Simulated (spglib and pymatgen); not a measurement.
Consider the following.

```xyz
11
Lattice="3.4944 0.0000 0.0000 -1.7472 3.0262 0.0000 0.0000 0.0000 25.9336" Properties=species:S:1:pos:R:3 pbc="T T T"
Ta     0.0000     0.0000     0.0000
Ta     0.0000     0.0000    17.3003
Ta     0.0000     0.0000     8.6333
In     0.0000     0.0000     4.3473
In     0.0000     0.0000    21.5864
Se     1.7472     1.0087     1.6693
Se     1.7472     1.0087    24.2643
Se     1.7472     1.0087    18.9811
Se     1.7472     1.0087     6.9525
Se     1.7472     1.0087    10.2902
Se     1.7472     1.0087    15.6434
```

Task: Find the space group, the conventional cell and the occupied Wyckoff positions.

Result: Hexagonal, point group -6m2, Pearson symbol hP11; the primitive cell holds 11 atoms. Sites, in one of the equivalent choices of origin:

Space group P-6m2 (No. 187); a = b = 3.4944 Å, c = 25.9336 Å, α = β = 90.00°, γ = 120.00°

```tsv
atom	site	symmetry	x	y	z
Ta	1a	-6m2	0.0000	0.0000	0.0000
Ta	2g	3m.	0.0000	0.0000	0.3329
In	2g	3m.	0.0000	0.0000	0.1676
Se	2i	3m.	0.6667	0.3333	0.0644
Se	2i	3m.	0.6667	0.3333	0.2681
Se	2i	3m.	0.6667	0.3333	0.3968
```

Structure: Materials Project mp-1218192, relaxed with DFT. Analysis: spglib and pymatgen, 0.01 Å.
